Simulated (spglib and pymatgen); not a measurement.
Space group P2/m (No. 10); a = 5.4215 Å, b = 3.2045 Å, c = 6.0858 Å, α = γ = 90.00°, β = 107.51°

```csv
atom,site,symmetry,x,y,z
Cu,1c,2/m,0.0000,0.0000,0.5000
Cu,1h,2/m,0.5000,0.5000,0.5000
Ni,1d,2/m,0.5000,0.0000,0.0000
Sn,1b,2/m,0.0000,0.5000,0.0000
O,2n,m,0.3893,0.5000,0.1788
O,2m,m,0.1055,0.0000,0.8178
```

Task: How many optical modes are there at Γ, of which symmetry, and which show in IR and Raman spectra?

Result: Point group 2/m, 8 atoms in the primitive cell, 24 modes. Γ = 4Ag + 2Bg + 6Au + 12Bu. Acoustic: Au + 2Bu. IR active: 5Au + 10Bu. Raman active: 4Ag + 2Bg. Silent: none. (Labels as in phonopy's character tables, standard setting.)

Structure: Materials Project mp-1225946, relaxed with DFT. (spglib and pymatgen; tolerance 0.01 Å.)
